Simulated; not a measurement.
Input for the program: R-wB97M-V/def2-TZVPP on CH4BBrO (SMILES COBBr), a point of a torsion scan.

Input for the program:
```yaml
crystal:
  periodic: [false, false, false]
  atoms:
    - {symbol: C, position_ang: [-1.12617594, -0.00150193, 0.09533658]}
    - {symbol: O, position_ang: [0.06960918, -0.42420994, -0.50741554]}
    - {symbol: B, position_ang: [1.27759167, -0.44040705, 0.02586063]}
    - {symbol: Br, position_ang: [2.44580909, -1.75860901, -0.62416411]}
    - {symbol: H, position_ang: [-0.93479737, 0.64261109, 0.95844099]}
    - {symbol: H, position_ang: [-1.67702946, -0.88791737, 0.41573067]}
    - {symbol: H, position_ang: [-1.71559176, 0.54052491, -0.64613583]}
    - {symbol: H, position_ang: [1.61393899, 0.22350791, 0.94270046]}
basis:
  gaussian:
    orbitals: def2-TZVPP
hamiltonian:
  xc: {name: wB97M-V}
scf: {lower_state_search: off}
```

The head of its log:

```
WARN dft: RAYON_NUM_THREADS=1 ignored (pool sized by the plan → 1); use --threads N
Functional definition: wB97M-V
these checks for a lower state are left out or cut short: stability, starts, cluster_reference, orbital_swaps, neighbouring_geometries, increment
integrals: 0.14 GiB planned
1144 factors; their error is unknown
integrals: 0.18 GiB planned
247 factors; integrals over basis functions are off by at most 3.0e-5 eV
mean field: 1.26 GiB planned
mean field evaluation 1: about -73866.3976 eV, gradient 4.1e1 eV
mean field evaluation 2: about -73866.1645 eV, gradient 4.5e1 eV
```

### Question
Predict the final total energy.

### Answer
-2714.6593 hartree.
